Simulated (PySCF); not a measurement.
Gas-phase reaction: 2 C₂H₆ = C₄H₈ (isobutene) + 4 H

Energies from PySCF, thermal terms from the rigid-rotor harmonic-oscillator model, ideal gas at 1 bar. Table values come from the NASA 1993 polynomials. † marks an energy on the PBE0/def2-TZVP geometry and frequencies; other levels use their own. Open shells (unrestricted): H (multiplicity 2); the rest are closed-shell singlets.

PBE/def2-TZVP† gives ΔH°(298 K) = 987.4 kJ.

Problem. What does PBE0/def2-TZVP give, and where does the table lie?

Solution. PBE0/def2-TZVP: 1000.8 kJ. Table: 1022.6 kJ.
